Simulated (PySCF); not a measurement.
Gas-phase reaction: 2 SiHCl + SiCl₂ → 2 SiH + SiCl₄

Method: PySCF energies plus ideal-gas RRHO corrections (1 bar). † marks an energy on the PBE0/def2-TZVP geometry and frequencies. CCSD(T) freezes the core. Open shells (unrestricted): SiH (multiplicity 2, electronic degeneracy 4); the rest are closed-shell singlets. Spin-orbit splitting is ignored; it lowers the true energy and changes the entropy of SiH. SiHCl: computed as isolated molecules; such fragments, hydroxides, amides, oligomers or adducts are transient or little studied in the gas. CCSD(T) isn't extrapolated to the basis-set limit; its ΔH°(298 K) is 105.3 kJ in def2-SVP and 119.4 kJ in def2-TZVPP. The harmonic model lacks anharmonicity and excited electronic states, which grow with temperature; levels with a mode under 35 cm⁻¹ are left out. Warning, large T1 diagnostic: SiH (CCSD(T)/def2-TZVPP†).

```json
[
 {"level": "CCSD(T)/def2-TZVPP†", "ΔE electronic, kJ": "120", "ΔH°(298 K), kJ": "119", "ΔS°(298 K), J/K": "-56", "ΔG°(1000 K), kJ": "169"},
 {"level": "PBE/def2-TZVP†", "ΔE electronic, kJ": "157", "ΔH°(298 K), kJ": "156", "ΔS°(298 K), J/K": "-56", "ΔG°(1000 K), kJ": "205"},
 {"level": "PBE0/def2-QZVP†", "ΔE electronic, kJ": "128", "ΔH°(298 K), kJ": "127", "ΔS°(298 K), J/K": "-56", "ΔG°(1000 K), kJ": "176"},
 {"level": "PBE0/def2-SVP†", "ΔE electronic, kJ": "119", "ΔH°(298 K), kJ": "118", "ΔS°(298 K), J/K": "-56", "ΔG°(1000 K), kJ": "168"},
 {"level": "r2SCAN/def2-TZVP†", "ΔE electronic, kJ": "113", "ΔH°(298 K), kJ": "112", "ΔS°(298 K), J/K": "-56", "ΔG°(1000 K), kJ": "161"}
]
```
ΔH° is lowest at r2SCAN/def2-TZVP† and highest at PBE/def2-TZVP†. No reference value is set beside these.
